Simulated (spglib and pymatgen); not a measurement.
Space group I4/mcm (No. 140); a = b = 7.747 Å, c = 7.974 Å, α = β = γ = 90.00°

```csv
atom,site,symmetry,x,y,z
Nd,4a,422,0.0000,0.0000,0.2500
Ni,16l,..m,0.1389,0.3611,0.1651
Sn,8h,m.2m,0.3415,0.1585,0.0000
```

Task: Do the factor-group analysis of the Γ-point phonons.

Result: Point group 4/mmm, 14 atoms in the primitive cell, 42 modes. Γ = 3A1g + 3A2g + 2B1g + 3B2g + 5Eg + A1u + 4A2u + 3B1u + B2u + 6Eu. Acoustic: A2u + Eu. IR active: 3A2u + 5Eu. Raman active: 3A1g + 2B1g + 3B2g + 5Eg. Silent: 3A2g + A1u + 3B1u + B2u. (Labels as in phonopy's character tables, standard setting.)

Structure: Materials Project mp-1104209, relaxed with DFT. Analysis: spglib and pymatgen, 0.01 Å.
